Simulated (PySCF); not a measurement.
Precursor series Sc N(CH3)2-Br. Isolated molecules, 0 K electronic values unless said otherwise. One relaxed conformer stands for each flexible species; it need not be the lowest.

The HOMO–LUMO gap from two functionals at the same geometries (PBE-D3(BJ)/def2-SVP), both in PySCF: PBE-D3(BJ)/def2-TZVP and TPSSh-D3(BJ)/def2-TZVP. 

```tsv
species	PBE-D3(BJ)/def2-TZVP (eV)
1 of 3 N(CH3)2 replaced by Br ([Sc(N(CH3)2)2(Br)])	2.61
2 of 3 N(CH3)2 replaced by Br	2.56
3 of 3 N(CH3)2 replaced by Br	3.10
```

Problem. What does TPSSh-D3(BJ)/def2-TZVP give for each?

Solution. 
- 1 of 3 N(CH3)2 replaced by Br ([Sc(N(CH3)2)2(Br)]): 3.70
- 2 of 3 N(CH3)2 replaced by Br: 3.65
- 3 of 3 N(CH3)2 replaced by Br: 4.20
Over these rows, drawn at random from the members with no instability flagged (it was tested for open shells, ions and some series alone), PBE minus TPSSh-D3(BJ): mean -1.09 eV, from -1.09 eV to -1.09 eV.
